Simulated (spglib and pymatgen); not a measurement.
Film: Ba2Ca2Cu3HgO8, P4/mmm (No. 123), a = b = 3.8927 Å, c = 16.2484 Å, α = β = γ = 90.00°.

Substrate: Al2O3, R-3c, hexagonal axes (No. 167), a = b = 4.8050 Å, c = 13.1162 Å, α = β = 90.00°, γ = 120.00°; face (110).

Problem. How well do low-index faces of Ba2Ca2Cu3HgO8 match Al2O3 (110)? Give a small common cell within about 3 % in length and 1 % in angle.

Solution. One answer among several that fit: lattice matching after Zur and McGill, cells up to 250 Å², about 3 % in length and 1 % in angle, strain as put on the film; geometry alone, chemistry at the interface ignored.

```csv
film face,film meshes,substrate meshes,area (Å²),side 1 (Å),side 2 (Å),angle (°),strain 1 (%),strain 2 (%)
(001),14,6,218.3,14.13,16.40,70.5,+0.7,+2.2
(100),none,–,–,–,–,–,–,–
(110),none,–,–,–,–,–,–,–
(101),none,–,–,–,–,–,–,–
```

Al2O3: Coordinates from mp-1143 of the Materials Project (computed, not measured).

The structure is the DFT-relaxed one (GGA, GGA+U or r2SCAN) of Materials Project entry mp-22601. By spglib and pymatgen, symprec 0.01 Å.
